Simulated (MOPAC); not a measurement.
Input file for MOPAC: PM6 on CoH+, 2S+1 = 4, a spin state set in the input, which need not be the lowest, a point of a bond scan (R = 1.663 Å). Charge +1.

```
PM6 1SCF PRECISE CHARGE=1 UHF MS=1.5 THREADS=1
CoH

Co     0.00000000 1     0.00000000 1     0.00000000 1
H      0.00000000 1     0.00000000 1     1.66322300 1
```

Output:

```
*******************************************************************************
 **                                                                           **
 **                              MOPAC v23.2.5                                **
 **                                                                           **
 *******************************************************************************
 ** MOPAC's Digital Object Identifier: https://doi.org/10.5281/zenodo.6511958 **
 **                                                                           **
 ** Please cite the open-source release paper for use of this MOPAC version:  **
 ** J. E. Moussa and J. J. P. Stewart (2026)                                  **
 ** MOPAC: An open-source semiempirical molecular orbital program             **
 ** J. Open Source Softw., 11(119), 8025, https://doi.org/10.21105/joss.08025 **
 *******************************************************************************

                              PM6 CALCULATION RESULTS

 *******************************************************************************
 *  PM6        - The PM6 Hamiltonian to be used
 *  UHF        - UNRESTRICTED HARTREE-FOCK CALCULATION
 *
 *
 *
 *                 CHARGE ON SYSTEM = +1
 *
 *
 *
 *  MS=        - IN MECI, MAGNETIC COMPONENT OF SPIN =  1.5
 *  PRECISE    - TIGHTER CRITERIA TO BE USED
 *  1SCF       - DO 1 SCF AND THEN STOP
 *  THREADS=1  - MULTI-THREADING NOT USED
 *  T=         - A TIME OF 172800.0 SECONDS REQUESTED
 *  DUMP=N     - RESTART FILE WRITTEN EVERY 7200.0 SECONDS REQUESTED
 *******************************************************************************
PM6 1SCF PRECISE CHARGE=1 UHF MS=1.5 THREADS=1
 CoH

   ATOM   CHEMICAL          X               Y               Z
  NUMBER   SYMBOL      (ANGSTROMS)     (ANGSTROMS)     (ANGSTROMS)

     1      Co          0.00000000  *   0.00000000  *   0.00000000  *
     2       H          0.00000000  *   0.00000000  *   1.66322300  *



          CARTESIAN COORDINATES

    NO.       ATOM           X           Y           Z

     1        Co          0.0000      0.0000      0.0000
     2         H          0.0000      0.0000      1.6632

 General Reference for PM6:
 "Optimization of Parameters for Semiempirical Methods V: Modification of NDDO Approximations
 and Application to 70 Elements", J. J. P. Stewart, J. Mol. Mod., 13, 1173-1213 (2007)
 URL: https://link.springer.com/article/10.1007/s00894-007-0233-4

           Empirical Formula: H Co  =     2 atoms



      MOLECULAR POINT GROUP   :   C*v


          UHF CALCULATION, NO. OF ALPHA ELECTRONS =    6
                           NO. OF BETA  ELECTRONS =    3

 -------------------------------------------------------------------------------
 PM6 1SCF PRECISE CHARGE=1 UHF MS=1.5 THREADS=1
 CoH



     1SCF WAS SPECIFIED, SO BFGS WAS NOT USED
     SCF FIELD WAS ACHIEVED


                              PM6 CALCULATION
                                                       MOPAC v23.2.5 Linux




          FINAL HEAT OF FORMATION =        280.70816 KCAL/MOL =    1174.48294 KJ/MOL


          COSMO AREA              =         73.94 SQUARE ANGSTROMS
          COSMO VOLUME            =         59.23 CUBIC ANGSTROMS

          IONIZATION POTENTIAL    =         12.152472 EV
          ALPHA SOMO LUMO (EV)    =        -12.511 -4.534
          BETA  SOMO LUMO (EV)    =        -12.152 -9.764
          NO. OF ALPHA ELECTRONS  =          6
          NO. OF BETA  ELECTRONS  =          3
          MOLECULAR WEIGHT        =         59.9411         POINT GROUP:  C*v

          MOLECULAR DIMENSIONS (Angstroms)

            Atom       Atom       Distance
            H     2   Co     1     1.66322
            H     2   Co     1     0.00000
           Co     1    H     2     0.00000


          SCF CALCULATIONS        =          1





   ATOM   CHEMICAL          X               Y               Z
  NUMBER   SYMBOL      (ANGSTROMS)     (ANGSTROMS)     (ANGSTROMS)

     1      Co          0.00000000  *   0.00000000  *   0.00000000  *
     2       H          0.00000000  *   0.00000000  *   1.66322300  *

                             CARTESIAN COORDINATES

   1   Co        0.000000000     0.000000000     0.000000000
   2    H        0.000000000     0.000000000     1.663223000


           Empirical Formula: H Co  =     2 atoms



      MOLECULAR POINT GROUP   :   C*v


          ALPHA EIGENVALUES
 -16.39767 -12.83463 -12.83463 -12.61634 -12.51053 -12.51053  -4.53431  33.84944
  33.84944  34.27011


           BETA EIGENVALUES
 -16.72930 -12.15247 -12.15247  -9.76431  -9.76431  -9.63331  -4.88273  34.48417
  34.65849  34.65849


              NET ATOMIC CHARGES AND DIPOLE CONTRIBUTIONS

  ATOM NO.   TYPE          CHARGE      No. of ELECS.   s-Pop       p-Pop       d-Pop
    1         Co           0.971557        8.0284     1.00006     0.00095     7.02744
    2          H           0.028443        0.9716     0.97156
 DIPOLE           X         Y         Z       TOTAL
 POINT-CHG.     0.000     0.000     0.093     0.093
 HYBRID         0.000    -0.000    -0.131     0.131
 SUM            0.000    -0.000    -0.038     0.038


          ATOMIC ORBITAL ELECTRON POPULATIONS

     Atom    s        px        py        pz      x^2-y^2     xz        z^2       yz        xy
    1 Co   1.00006   0.00000   0.00000   0.00095   1.00000   2.00000   1.02744   2.00000   1.00000
    2  H   0.97156


                    (SZ)    =    1.500000
                    (S**2)  =    3.768877


          ATOMIC ORBITAL SPIN POPULATIONS

    Atom   Total    s     px     py     pz   x^2-y^2  xz     z^2    yz     xy
         Atomic
    1 Co  3.1366  0.354  0.000  0.000 -0.000  1.000 -0.000  0.783 -0.000  1.000
    2  H -0.1366 -0.137

 **********************
 *                    *
 * JOB ENDED NORMALLY *
 *                    *
 **********************




 == MOPAC DONE ==
```

The run finished.

Cost: around 0.020 core-seconds (rough).
